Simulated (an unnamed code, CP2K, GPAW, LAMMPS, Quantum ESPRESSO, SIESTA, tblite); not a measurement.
# What went wrong? SIESTA on aqueous K+ and formate, 19.3 mol of salt per kg of water on h-BN at 360 K (173 atoms)

Program: SIESTA 5.4.2, a calculation on a cell of 32 B, 32 N, 39 O, 8 C, 54 H and 8 K, 10.1 Å³ an atom.

File input.fdf:

```
SystemLabel cell
NumberOfAtoms 175
NumberOfSpecies 6
%block ChemicalSpeciesLabel
  1 5 B
  2 7 N
  3 8 O
  4 6 C
  5 1 H
  6 19 K
%endblock ChemicalSpeciesLabel
LatticeConstant 1.0 Ang
%block LatticeVectors
  10.00000 0.00000 0.00000
  0.00000 8.66025 0.00000
  0.00000 0.00000 20.08816
%endblock LatticeVectors
PAO.BasisSize DZP
PAO.EnergyShift 0.01 Ry
XC.Functional GGA
XC.Authors PBE
MeshCutoff 500 Ry
%block kgrid_Monkhorst_Pack
  1 0 0 0.0
  0 1 0 0.0
  0 0 1 0.0
%endblock kgrid_Monkhorst_Pack
SolutionMethod diagon
OccupationFunction FD
ElectronicTemperature 580 K
SCF.Mixer.Method Pulay
SCF.Mixer.Weight 0.15
SCF.Mixer.History 8
SCF.Mix Hamiltonian
MaxSCFIterations 60
SCF.DM.Tolerance 1e-04
SCF.H.Tolerance 1.0e-3 eV
WriteForces T
Write.HirshfeldPop T
Write.VoronoiPop T
Write.DM F
Write.H F
XML.Write F
AtomicCoordinatesFormat Fractional
%block AtomicCoordinatesAndAtomicSpecies
  0.00000 0.00000 0.00000 1
  0.12500 0.08333 0.00000 2
  0.12500 0.25000 0.00000 1
  0.00000 0.33334 0.00000 2
  0.00000 0.50000 0.00000 1
  0.12500 0.58333 0.00000 2
  0.12500 0.75000 0.00000 1
  0.00000 0.83334 0.00000 2
  0.25000 0.00000 0.00000 1
  0.37500 0.08333 0.00000 2
[... 159 atom lines left out ...]
  0.77457 0.91394 0.80193 6
  0.98744 0.39746 0.67928 6
  0.62851 0.61168 0.38586 6
  0.32557 0.51997 0.55358 6
%endblock AtomicCoordinatesAndAtomicSpecies
```

The run is started by

```sh
> OMP_NUM_THREADS=1 mpirun -np 4 siesta < input.fdf > output.txt
```

The program printed:

```text
Version         : 5.4.2
reinit: System Name:
reinit: System Label: cell
initatom: Reading input for the pseudopotentials and atomic orbitals ----------
Species number:   1 Atomic number:    5 Label: B
Species number:   2 Atomic number:    7 Label: N
Species number:   3 Atomic number:    8 Label: O
Species number:   4 Atomic number:    6 Label: C
Species number:   5 Atomic number:    1 Label: H
Species number:   6 Atomic number:   19 Label: K
Ground state valence configuration (from tables):   2s02  2p01  3d00  4f00
Ground state valence configuration (from tables):   2s02  2p03  3d00  4f00
Ground state valence configuration (from tables):   2s02  2p04  3d00  4f00
Ground state valence configuration (from tables):   2s02  2p02  3d00  4f00
Ground state valence configuration (from tables):   1s01  2p00  3d00  4f00
Ground state valence configuration (from tables):   4s01  4p00  3d00  4f00
---- Processing specs for species: B
GGA--PBE XC_GGA_X_PBE--XC_GGA_C_PBE pb
---- Processing specs for species: N
GGA--PBE XC_GGA_X_PBE--XC_GGA_C_PBE pb
---- Processing specs for species: O
GGA--PBE XC_GGA_X_PBE--XC_GGA_C_PBE pb
---- Processing specs for species: C
GGA--PBE XC_GGA_X_PBE--XC_GGA_C_PBE pb
---- Processing specs for species: H
GGA--PBE XC_GGA_X_PBE--XC_GGA_C_PBE pb
---- Processing specs for species: K
GGA--PBE XC_GGA_X_PBE--XC_GGA_C_PBE pb
Semicore shell(s) with  8 electrons included in the valence for K
Semicore shell(s): 3s 3p
Fallback to non-perturbative polarization scheme for K
Please see the manual if this is not desired in principle
B pseudopotential only contains V_ls up to l=1 -- lmxkb reset.
N pseudopotential only contains V_ls up to l=1 -- lmxkb reset.
O pseudopotential only contains V_ls up to l=2 -- lmxkb reset.
C pseudopotential only contains V_ls up to l=1 -- lmxkb reset.
H pseudopotential only contains V_ls up to l=1 -- lmxkb reset.
Using PAO.SplitTailNorm
%block ChemicalSpeciesLabel
    1    5 B                       # Species index, atomic number, species label
    2    7 N                       # Species index, atomic number, species label
    3    8 O                       # Species index, atomic number, species label
    4    6 C                       # Species index, atomic number, species label
    5    1 H                       # Species index, atomic number, species label
    6   19 K                       # Species index, atomic number, species label
%endblock ChemicalSpeciesLabel
%block PAO.Basis                 # Define Basis set
B                     2                    # Species label, number of l-shells
 n=2   0   2                         # n, l, Nzeta
   5.254      3.670
   1.000      1.000
 n=2   1   2 P   1                   # n, l, Nzeta, Polarization, NzetaPol
   6.393      4.475
[...]
N                     2                    # Species label, number of l-shells
 n=2   0   2                         # n, l, Nzeta
[...]
n=2   1   2 P   1                   # n, l, Nzeta, Polarization, NzetaPol
[...]
O                     2                    # Species label, number of l-shells
 n=2   0   2                         # n, l, Nzeta
[...]
n=2   1   2 P   1                   # n, l, Nzeta, Polarization, NzetaPol
[...]
C                     2                    # Species label, number of l-shells
[...]
n=2   1   2 P   1                   # n, l, Nzeta, Polarization, NzetaPol
[...]
H                     1                    # Species label, number of l-shells
 n=1   0   2 P   1                   # n, l, Nzeta, Polarization, NzetaPol
[...]
K                     4                    # Species label, number of l-shells
[...]
3.476
   1.000
[...]
10.012      7.726
   1.000      1.000
 n=3   1   1                         # n, l, Nzeta
   4.065
   1.000
 n=4   1   1                         # n, l, Nzeta
  10.012
   1.000
%endblock PAO.Basis
coor:   Atomic-coordinates input format  =     Fractional
coor: ERROR in AtomicCoordinatesAndAtomicSpecies block
coor: ERROR in AtomicCoordinatesAndAtomicSpecies block
Stopping Program from Node:    2
coor: ERROR in AtomicCoordinatesAndAtomicSpecies block
Stopping Program from Node:    3
[...]
Stopping Program from Node:    2
[...]
coor: ERROR in AtomicCoordinatesAndAtomicSpecies block
coor: ERROR in AtomicCoordinatesAndAtomicSpecies block
Stopping Program from Node:    0
Stopping Program from Node:    0
```

The job ended after 1.2 s (4 MPI ranks of Arm Neoverse V1, shared host; peak memory 0.78 GiB).

Banners, paths, timers and routine set-up lines are dropped from the logs unmarked, and long logs keep their key lines alone; longer cuts are marked.

Q: Find the fault and mend it.

A wrong count of atoms: NumberOfAtoms 173 written as NumberOfAtoms 175. Mend: write NumberOfAtoms 173 in place of NumberOfAtoms 175.

The program stopped at the start.

[Also dropped from logs without a mark: logging warnings of Python, and SIESTA's first energy breakdown and zero terms.]

[Logs are printed without paths, hosts, clocks, repeated set-up lines and the standing remarks that a program may print on its own settings, such as how far it seeks lower states.]

[Hosts, paths, dates, database ids (printed as entryN), source tags and the programs' standing remarks are cut or masked in the printed files.]

[This study's Quantum ESPRESSO runs used version 7.5.]
